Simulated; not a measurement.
A run for the program: R-CCSD(T)/cc-pV(D+d)Z on CH5BOS (SMILES CB(O)S). Files ending in .json are basis or fitting sets from the Basis Set Exchange.

Input for the program:
```yaml
crystal:
  periodic: [false, false, false]
  atoms:
    - {symbol: C, position_ang: [-1.03826666, -0.34017732, -0.09726556]}
    - {symbol: B, position_ang: [0.31533750, 0.37373307, 0.23907562]}
    - {symbol: O, position_ang: [0.31170392, 1.70921533, 0.50613757]}
    - {symbol: S, position_ang: [1.91979051, -0.51750634, 0.29218591]}
    - {symbol: H, position_ang: [-1.25531983, -1.12969448, 0.62753177]}
    - {symbol: H, position_ang: [-0.99781148, -0.82289931, -1.07734476]}
    - {symbol: H, position_ang: [-1.87180718, 0.36349427, -0.09559274]}
    - {symbol: H, position_ang: [1.16962923, 2.09722574, 0.70844633]}
    - {symbol: H, position_ang: [1.44674400, -1.73339097, -0.01986687]}
basis:
  gaussian:
    orbitals: cc-pV_D+d_Z.json
magnetization: {spin_polarized: false}
correlation: {method: ccsd_t, electrons: outside_noble_gas}
scf: {lower_state_search: off}
```

The log:

```
WARN dft: RAYON_NUM_THREADS=1 ignored (pool sized by the plan → 1); use --threads N
Functional definition: HF
these checks for a lower state are left out or cut short: stability, starts, cluster_reference, orbital_swaps, neighbouring_geometries, increment
integrals: 0.09 GiB planned
836 factors; integrals over basis functions are off by at most 1.2e-3 eV
mean field: 0.22 GiB planned
mean field evaluation 1: about -14635.7412 eV, gradient 3.5e1 eV
mean field evaluation 2: about -14635.8518 eV, gradient 3.5e1 eV
mean field evaluation 4: about -14638.8377 eV, gradient 3.6e0 eV
mean field evaluation 8: about -14638.8906 eV, gradient 2.3e-4 eV
mean field -14638.89059821 eV, -537.9693068880 hartree, gradient 9.6e-6 eV, S^2 0.000000; 0 other end points of the search recorded, 0 dependent functions left out
8 core orbitals not correlated
reference -14638.89059821 eV, -537.9693068880 hartree; 12, 12 occupied and 70, 70 virtual orbitals, 836 factors
second order -15.01205510 eV of doubles, -0.00000000 eV of singles
coupled cluster: 0.28 GiB planned
cycle   1  -15.74486596 eV  change   -7.3e-1 eV  update   8.9e-2
cycle   2  -16.12849411 eV  change   -3.8e-1 eV  update   2.6e-2
cycle   3  -16.21915617 eV  change   -9.1e-2 eV  update   1.4e-2
cycle   4  -16.21679216 eV  change    2.4e-3 eV  update   3.6e-3
cycle   5  -16.21540553 eV  change    1.4e-3 eV  update   1.4e-3
cycle   6  -16.21531513 eV  change    9.0e-5 eV  update   4.4e-4
cycle   7  -16.21515480 eV  change    1.6e-4 eV  update   1.2e-4
cycle   8  -16.21514592 eV  change    8.9e-6 eV  update   3.9e-5
cycle   9  -16.21515788 eV  change   -1.2e-5 eV  update   1.1e-5
perturbative correction -0.45172473 eV, -0.0166005775 hartree
Total energy: -14655.55748082 eV, -538.5818035266 hartree
Checks for a lower state left out: stability, starts, cluster_reference, orbital_swaps, neighbouring_geometries, increment
```

Self-consistency was reached.

Cost: around 6 core-seconds (rough).
